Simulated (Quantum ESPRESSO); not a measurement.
Quadrupole interaction in Na2LiScF6

```
CELL_PARAMETERS angstrom
      0.00000     4.01745     4.01745
      4.01745     0.00000     4.01745
      4.01745     4.01745     0.00000
ATOMIC_POSITIONS crystal
  Na 0.25000 0.25000 0.25000
  Na 0.75000 0.75000 0.75000
  Li 0.50000 0.50000 0.50000
  Sc 0.00000 0.00000 0.00000
  F  0.25042 0.25042 0.74958
  F  0.74958 0.74958 0.25042
  F  0.74958 0.25042 0.25042
  F  0.25042 0.74958 0.74958
  F  0.25042 0.74958 0.25042
  F  0.74958 0.25042 0.74958
```
Geometry: a computed entry of the Materials Project; it was not checked against measured cells. It is Na2LiScF6 in Fm-3m; whether this form has been observed was not checked. Stability against distortions was not tested. The run has no spin polarisation.

Principal values are ordered |Vxx| ≤ |Vyy| ≤ |Vzz|, η = (Vxx − Vyy)/Vzz, and C_Q = eQVzz/h is given by its size. Cores are frozen. Against all-electron runs on small test molecules, this scheme's |Vzz| missed by −6 to +4 % (−29 % in KF) on F.

Quadrupole moments taken as inputs (sizes, barn, from the tables of PySCF and pymatgen): ²³Na 0.104, ⁷Li 0.0401, ⁴⁵Sc 0.22.

Question: What do the calculations give at each independent site (field gradients by a PBE PAW density (pw.x of a modified build of Quantum ESPRESSO, JTH datasets) with the all-electron reconstruction of Petrilli and co-workers, 30 Ha, k-mesh 5×5×5 through Γ)?…

Answer: 
```tsv
site	site symmetry	Vzz (10²¹ V/m²)	η_Q	∣C_Q∣ (MHz)
Na (atoms 1, 2)	-43m	0	–	0 (²³Na)
Li (atom 3)	m-3m	0	–	0 (⁷Li)
Sc (atom 4)	m-3m	0	–	0 (⁴⁵Sc)
F (atoms 5, 6, 7, 8, 9, 10)	4mm	1.74	0.00	–
```
